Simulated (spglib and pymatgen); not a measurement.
TbSeClO₃ structure problem

```yaml
crystal:
  lattice:
    - [7.33144, 0.00000, 0.00000]
    - [0.00000, 7.05739, 0.00000]
    - [0.00000, 0.00000, 8.91930]
  atoms:
    - { symbol: Tb, position: [0.60589, 0.25000, 0.03920] }
    - { symbol: Tb, position: [0.39411, 0.75000, 0.96080] }
    - { symbol: Tb, position: [0.89411, 0.75000, 0.53920] }
    - { symbol: Tb, position: [0.10589, 0.25000, 0.46080] }
    - { symbol: Se, position: [0.28977, 0.75000, 0.36771] }
    - { symbol: Se, position: [0.71023, 0.25000, 0.63229] }
    - { symbol: Se, position: [0.21023, 0.25000, 0.86771] }
    - { symbol: Se, position: [0.78977, 0.75000, 0.13229] }
    - { symbol: Cl, position: [0.55659, 0.75000, 0.68167] }
    - { symbol: Cl, position: [0.44341, 0.25000, 0.31833] }
    - { symbol: Cl, position: [0.94341, 0.25000, 0.18167] }
    - { symbol: Cl, position: [0.05659, 0.75000, 0.81833] }
    - { symbol: O, position: [0.14158, 0.57315, 0.43267] }
    - { symbol: O, position: [0.85842, 0.42685, 0.56733] }
    - { symbol: O, position: [0.35842, 0.42685, 0.93267] }
    - { symbol: O, position: [0.64158, 0.57315, 0.06733] }
    - { symbol: O, position: [0.64158, 0.92685, 0.06733] }
    - { symbol: O, position: [0.35842, 0.07315, 0.93267] }
    - { symbol: O, position: [0.85842, 0.07315, 0.56733] }
    - { symbol: O, position: [0.14158, 0.92685, 0.43267] }
    - { symbol: O, position: [0.25184, 0.25000, 0.68007] }
    - { symbol: O, position: [0.74816, 0.75000, 0.31993] }
    - { symbol: O, position: [0.24816, 0.75000, 0.18007] }
    - { symbol: O, position: [0.75184, 0.25000, 0.81993] }
```

Q: Compute the reciprocal basis b1, b2, b3 (a_i·b_j = 2π δ_ij).

A: rows in 1/Å:
```
0.8570  0.0000  0.0000
0.0000  0.8903  0.0000
0.0000  0.0000  0.7044
```

Zone volume 0.5375 Å⁻³.

Q: Reduce the Γ-centred 3×3×3 Monkhorst–Pack mesh by symmetry and time reversal: how many points are left?

A: 8 of 27.

Structure: Materials Project mp-554903, relaxed with DFT. Analysis: spglib and pymatgen, 0.01 Å.
